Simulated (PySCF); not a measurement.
Gas-phase reaction: GeCl2 + 3 SiH2Cl2 = H3SiGeH3 + Cl2 + 2 SiCl3

Computed with PySCF and rigid-rotor harmonic-oscillator thermochemistry at 1 bar. † marks an energy on the PBE0/def2-TZVP geometry and frequencies; other levels use their own. CCSD(T) freezes the core. Open shells (unrestricted): SiCl3 (multiplicity 2); the rest are closed-shell singlets. B3LYP is the form with VWN-RPA correlation. Ge: all electrons, no relativistic terms. CCSD(T) isn't extrapolated to the basis-set limit.

B3LYP/def2-TZVP† gives ΔH°(298 K) = 568 kJ.

**Question.** What do ωB97X-V/def2-TZVP†, CCSD(T)/def2-SVP†, PBE0/def2-TZVP give?

**Answer.** ωB97X-V/def2-TZVP†: 572 kJ; CCSD(T)/def2-SVP†: 567 kJ; PBE0/def2-TZVP: 537 kJ. For scale, ΔH°(298 K) is 568 kJ at this level, 586 kJ at ωB97M-V/def2-TZVP†, and runs from 520 to 813 kJ over the 20 levels computed.
